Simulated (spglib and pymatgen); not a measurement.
```yaml
crystal:
  lattice:
    - [-2.21725, 2.21725, 10.65239]
    - [2.21725, -2.21725, 10.65239]
    - [2.21725, 2.21725, -10.65239]
  atoms:
    - { symbol: Ba, position: [0.08180, 0.08180, 0.00000] }
    - { symbol: Ba, position: [0.91820, 0.91820, 0.00000] }
    - { symbol: Mn, position: [0.50000, 0.50000, 0.00000] }
    - { symbol: Mn, position: [0.25000, 0.75000, 0.50000] }
    - { symbol: Mn, position: [0.75000, 0.25000, 0.50000] }
    - { symbol: Sb, position: [0.66770, 0.66770, 0.00000] }
    - { symbol: Sb, position: [0.33230, 0.33230, 0.00000] }
    - { symbol: O, position: [0.00000, 0.50000, 0.50000] }
    - { symbol: O, position: [0.50000, 0.00000, 0.50000] }
```

Task: Convert this structure to an XYZ file.

Result: 
```xyz
9
Lattice="-2.2172 2.2172 10.6524 2.2172 -2.2172 10.6524 2.2172 2.2172 -10.6524" Properties=species:S:1:pos:R:3 pbc="T T T"
Ba     0.0000     0.0000     1.7427
Ba     0.0000     0.0000    19.5620
Mn     0.0000     0.0000    10.6524
Mn     2.2172     0.0000     5.3262
Mn     0.0000     2.2172     5.3262
Sb     0.0000     0.0000    14.2252
Sb     0.0000     0.0000     7.0796
O      2.2172     0.0000     0.0000
O      0.0000     2.2172     0.0000
```

Structure: Materials Project mp-18787, relaxed with DFT. (spglib and pymatgen; tolerance 0.01 Å.)
